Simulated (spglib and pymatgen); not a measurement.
```
CELL_PARAMETERS angstrom
      2.73390     0.00000     0.00000
     -1.36695     2.36763     0.00000
      0.00000     0.00000     2.64135
ATOMIC_POSITIONS crystal
  V  0.66667 0.33333 0.00000
  N  0.33333 0.66667 0.50000
```

Q: Give the reciprocal lattice vectors (with 2π) and the volume of the Brillouin zone.

A: rows in 1/Å:
```
2.2982  1.3269  0.0000
0.0000  2.6538  0.0000
0.0000  0.0000  2.3788
```

Zone volume 14.51 Å⁻³.

Q: How many irreducible k-points remain of a Γ-centred 9×9×8 mesh, with time reversal?

A: 60 of 648.

The structure is the DFT-relaxed one (GGA, GGA+U or r2SCAN) of Materials Project entry mp-1018027. Worked out with spglib and pymatgen to 0.01 Å.
